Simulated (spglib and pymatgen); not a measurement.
Film: FeNiPt2, P4/mmm (No. 123), a = b = 3.8579 Å, c = 3.6396 Å, α = β = γ = 90.00°.

Substrate: SrTiO3, Pm-3m (No. 221), a = b = c = 3.9127 Å, α = β = γ = 90.00°; face (110).

Question: How well do low-index faces of FeNiPt2 match SrTiO3 (110)? Give a small common cell within about 3 % in length and 1 % in angle.

Answer: Several could match; the one computed here: lattice matching after Zur and McGill, cells up to 250 Å², about 3 % in length and 1 % in angle, strain as put on the film; geometry alone, chemistry at the interface ignored.

```json
[
 {"film face": "(001)", "film meshes": "7", "substrate meshes": "5", "area (Å²)": "108.3", "side 1 (Å)": "3.91", "side 2 (Å)": "27.67", "angle (°)": "90.0", "strain 1 (%)": "+1.4", "strain 2 (%)": "+2.4"},
 {"film face": "(100)", "film meshes": "3", "substrate meshes": "2", "area (Å²)": "43.3", "side 1 (Å)": "3.91", "side 2 (Å)": "11.07", "angle (°)": "90.0", "strain 1 (%)": "+1.4", "strain 2 (%)": "+1.4"},
 {"film face": "(110)", "film meshes": "11", "substrate meshes": "10", "area (Å²)": "216.5", "side 1 (Å)": "5.53", "side 2 (Å)": "39.13", "angle (°)": "90.0", "strain 1 (%)": "+1.4", "strain 2 (%)": "-2.3"},
 {"film face": "(101)", "film meshes": "none", "substrate meshes": "–", "area (Å²)": "–", "side 1 (Å)": "–", "side 2 (Å)": "–", "angle (°)": "–", "strain 1 (%)": "–", "strain 2 (%)": "–"}
]
```

SrTiO3: Structure: Materials Project mp-5229, relaxed with DFT.

Structure: Materials Project mp-13463, relaxed with DFT. (spglib and pymatgen; tolerance 0.01 Å.)
